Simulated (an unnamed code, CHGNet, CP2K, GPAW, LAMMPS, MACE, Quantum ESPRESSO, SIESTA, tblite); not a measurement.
# Quantum ESPRESSO on amorphous 32Ga2O3-68GeO2 (mol %) (69 atoms): settings against a plane-wave reference, part 2 of 2

Aim: run amorphous 32Ga2O3-68GeO2 (mol %) (69 atoms) in Quantum ESPRESSO and see how near its forces come to a plane-wave reference.

Program: Quantum ESPRESSO 7.5; the method stands at each step. Banners, paths, timers and routine set-up lines are dropped from the logs unmarked, and long logs keep their key lines alone; longer cuts are marked.

So far. Step 3 (PBE, gbrv-1.5, 40/200 Ry): Against the first run (3.1 %), the force difference from the reference is 1.7 %. Step 3 (PBE, gbrv-1.5, 40/200 Ry): The run ends at a pressure of -2.59 GPa, with forces up to 2.5 eV/Å.

## (4) PBE, sssp-1.3.0-efficiency, 30/240 Ry

Method: Kohn-Sham DFT, PBE, SSSP efficiency 1.3.0 pseudopotentials, plane waves.

The pseudopotential files are exchanged too: ./pseudo now holds the set sssp-pbe-1.3.0-efficiency.

pw.in

```
&control
  calculation = 'scf'
  pseudo_dir = './pseudo'
  outdir = './tmp'
  disk_io = 'none'
  tprnfor = .true.
  tstress = .true.
/
&system
  ibrav = 0
  nat = 69
  ntyp = 3
  ecutwfc = 30
  ecutrho = 240
  nosym = .true.
  occupations = 'smearing'
  smearing = 'fd'
  degauss = 0.003675
/
&electrons
  conv_thr = 3.5e-07
  electron_maxstep = 100
  mixing_beta = 0.4
  mixing_mode = 'plain'
  diagonalization = 'david'
/
ATOMIC_SPECIES
Ga 69.723 Ga.upf
Ge 72.630 Ge.upf
O 15.999 O.upf
CELL_PARAMETERS angstrom
10.32770 0.00000 0.00000
0.00000 10.32770 0.00000
0.00000 0.00000 10.32770
ATOMIC_POSITIONS crystal
[... 69 atom lines left out: the same atoms as in the first run ...]
K_POINTS gamma
```

On the command line:

```sh
> OMP_NUM_THREADS=1 mpirun -np 2 pw.x -in pw.in > output.txt
```

The program printed:

```text
[banner, memory and clock lines left out]
Program PWSCF
     gamma-point specific algorithms are used
     bravais-lattice index     =            0
     lattice parameter (alat)  =      19.5165  a.u.
     unit-cell volume          =    7433.7413 (a.u.)^3
     number of atoms/cell      =           69
     number of atomic types    =            3
     number of electrons       =       602.00
     number of Kohn-Sham states=          361
     kinetic-energy cutoff     =      30.0000  Ry
[... lines left out ...]
     scf convergence threshold =      3.5E-07
[... lines left out ...]
     number of k points=     1  Fermi-Dirac smearing, width (Ry)=  0.0037
[... lines left out ...]
     total energy              =   -7938.41801867 Ry
[... lines left out ...]
     total energy              =   -7942.63332793 Ry
[... lines left out ...]
     total energy              =   -7942.74749834 Ry
[... lines left out ...]
     total energy              =   -7942.78310766 Ry
[... lines left out ...]
     total energy              =   -7942.78310905 Ry
[... lines left out ...]
   -21.4833 -21.4421 -21.4017 -21.3174 -21.2891 -21.2690 -21.2530 -21.2204
   -21.2184 -21.1236 -21.1227 -21.1070 -21.0781 -21.0225 -20.9952 -20.9671
   -20.9569 -20.9502 -20.9411 -20.9405 -20.9364 -20.9273 -20.8959 -20.8894
[...]
11.3932  11.4467  11.5243  11.5872  11.6256  11.7342  11.8052  11.8461
    11.9251  11.9997  12.0404  12.0796  12.1888  12.2337  12.2979  12.3738
    12.4101
     the Fermi energy is     3.9366 ev
!    total energy              =   -7942.78310953 Ry
     estimated scf accuracy    <       0.00000006 Ry
     smearing contrib. (-TS)   =      -0.00004710 Ry
     internal energy E=F+TS    =   -7942.78306243 Ry
     The total energy is F=E-TS. E is the sum of the following terms:
     one-electron contribution =   -5496.77810616 Ry
     hartree contribution      =    3188.88938706 Ry
     xc contribution           =   -1545.50115922 Ry
     ewald contribution        =   -2338.57472274 Ry
     one-center paw contrib.   =   -1750.81846137 Ry
     convergence has been achieved in  12 iterations
     Forces acting on atoms (cartesian axes, Ry/au):
     atom    1 type  1   force =    -0.00456179   -0.01727934    0.00238439
     atom    2 type  1   force =    -0.02615482    0.01272973    0.00836667
     atom    3 type  1   force =    -0.00268516   -0.00297117   -0.00737135
[...]
atom   68 type  3   force =    -0.02310203   -0.03406071   -0.02777758
     atom   69 type  3   force =     0.02658382    0.00628233    0.00165413
     Total force =     0.371314     Total SCF correction =     0.000532
     Computing stress (Cartesian axis) and pressure
          total   stress  (Ry/bohr**3)                   (kbar)     P=     -327.00
  -0.00225992  -0.00001044  -0.00007234         -332.45       -1.54      -10.64
  -0.00001044  -0.00219595   0.00010674           -1.54     -323.04       15.70
  -0.00007234   0.00010674  -0.00221287          -10.64       15.70     -325.52
     Message from routine punch:
     Nothing written, as per user request (disk_io='none')
```

Hardware: 2 MPI ranks of Arm Neoverse V2, shared host.

Numbers from this run, and their distance from the reference:

* r.m.s. force component: 0.6635 eV/Å
* r.m.s. difference of force components: 448.5 meV/Å
* longest difference of force vectors: 1462 meV/Å
* force difference over r.m.s. force: 52.81 %
* slope of forces against the reference's: 0.6658
* correlation of force components: 0.8521
* gap (highest filled to lowest empty level): 0.7938 eV
* gap difference: -0.0694 eV
* pressure: -32.7 GPa
* pressure difference: -30.21 GPa
* energy less the same-level run's: 841.7 meV/atom
* r.m.s. force difference from the same-level run: 424.8 meV/Å

This is a coarse setting, run to see what it loses.

Against the first run (3.1 %), the force difference from the reference is 53 %: the cutoff matters here.

## (5) The ladder

Differences are against the plane-wave reference, forces as r.m.s. over components; share is that over the reference's r.m.s. force, slope the least-squares factor from reference forces to these. Total energies of different programs have different zeros and aren't compared.

| run | Δ force, r.m.s. (meV/Å) | share (%) | slope | Δ pressure (GPa) | Δ gap (eV) | cores | CPU time | memory (GiB) |
| --- | --- | --- | --- | --- | --- | --- | --- | --- |
| reference | - | - | - | - | - | 8 | 49 s | 1.5 |
| QE PBE, sssp-1.3.0-efficiency, 60/480 Ry | 26.6 | 3.13 | 0.977 | -0.394 | -0.0112 | 4 | - | - |
| QE PBE, gbrv-1.5, 40/200 Ry | 14.5 | 1.70 | 0.989 | -0.0915 | 0.0102 | 2 | - | - |
| QE PBE, sssp-1.3.0-efficiency, 30/240 Ry (coarse) | 448 | 52.8 | 0.666 | -30.2 | -0.0694 | 2 | - | - |

Rows marked coarse were listed beforehand as settings not expected to be converged; some can still land near the reference.

CPU time is summed over cores on a shared host, where runs went side by side, so it is rough.

Within one program, basis, potentials and functional, energies share a zero. Each run against its twin at the usual cutoff or grid and solver:

| run | twin | Δ energy (meV/atom) | Δ force, r.m.s. (meV/Å) |
| --- | --- | --- | --- |
| QE PBE, sssp-1.3.0-efficiency, 30/240 Ry | sssp-1.3.0-efficiency, 60/480 Ry | 842 | 425 |

## (6) What came out

| Item | Value |
| --- | --- |
| nearest in forces | QE PBE, gbrv-1.5, 40/200 Ry, 1.7 % |

PBE on plane waves or a grid with other potentials, cutoffs or grids, coarse settings apart, differs from the reference by 1.7 % (QE PBE, gbrv-1.5, 40/200 Ry) to 3.1 % (QE PBE, sssp-1.3.0-efficiency, 60/480 Ry) of the r.m.s. force; this holds the reference's own error, so differences of a few per cent don't tell which side is nearer the exact PBE result (QE's 60 Ry are 816 eV, against the reference's 420 eV). Runs with settings chosen to be coarse differ by 53 % (QE PBE, sssp-1.3.0-efficiency, 30/240 Ry), their programs' other errors included. At the same functional, gaps differ from the reference's 0.863 eV by between -0.07 and +0.01 eV. In pressure, QE PBE, sssp-1.3.0-efficiency, 30/240 Ry misses by -30.2 GPa, at the same functional; a cutoff this low leaves a large Pulay stress. The potentials hold different valence shells: 602 electrons in the reference, 674 in Quantum ESPRESSO with GBRV; this bears on differences. The quench rate of 20 K/ps is many orders above laboratory rates, so the cell is likely richer in defects and strain than a real sample. The network of bonds at the start is that of the classical potential that made the cell, and needn't be the one that DFT or experiment would give. The reference's pressure of -2.5 GPa belongs to a cell and atoms that aren't relaxed at this level. The electronic-structure runs sample only Γ, in a cell whose shortest periodic width is 10 Å.

[Also dropped from logs without a mark: logging warnings of Python, and SIESTA's first energy breakdown and zero terms.]

[Logs are printed without paths, hosts, clocks, repeated set-up lines and the standing remarks that a program may print on its own settings, such as how far it seeks lower states.]

[Hosts, paths, dates, database ids (printed as entryN), source tags and the programs' standing remarks are cut or masked in the printed files.]
